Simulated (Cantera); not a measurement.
Source: NASA polynomial tables (part measured, part estimated), evaluated in Cantera. Values are per mole of reaction as written; species without (g) are pure solids or liquids, kept so even where they would boil at 1 bar.

2 HCl(g) + 2 LiF ⇌ 2 LiCl + H2(g) + F2(g), with ΔH° = 602.0 kJ and ΔS° = 6.9 J/K at 300 K.

Q: How far is the shortcut ΔG° ≈ ΔH°(300 K) − T·ΔS°(300 K) from the full temperature-dependent value at 1373, 1398, 1423, 1448, 1473, 1498, 1523, 1548, 1573, 1598, 1623 K?

A: 
```csv
T (K),shortcut (kJ),full (kJ),difference (kJ),difference in log10 K,condensed phases
1373,592.5,569.5,22.9,-0.87,"LiF(l), LiCl(l)"
1398,592.3,569.0,23.3,-0.87,"LiF(l), LiCl(l)"
1423,592.1,568.5,23.6,-0.87,"LiF(l), LiCl(l)"
1448,591.9,568.0,24.0,-0.86,"LiF(l), LiCl(l)"
1473,591.8,567.5,24.3,-0.86,"LiF(l), LiCl(l)"
1498,591.6,567.0,24.6,-0.86,"LiF(l), LiCl(l)"
1523,591.4,566.5,24.9,-0.86,"LiF(l), LiCl(l)"
1548,591.2,566.0,25.3,-0.85,"LiF(l), LiCl(l)"
1573,591.1,565.5,25.6,-0.85,"LiF(l), LiCl(l)"
1598,590.9,565.0,25.9,-0.85,"LiF(l), LiCl(l)"
1623,590.7,564.5,26.2,-0.84,"LiF(l), LiCl(l)"
```
The shortcut ignores heat capacities and the phase changes listed.
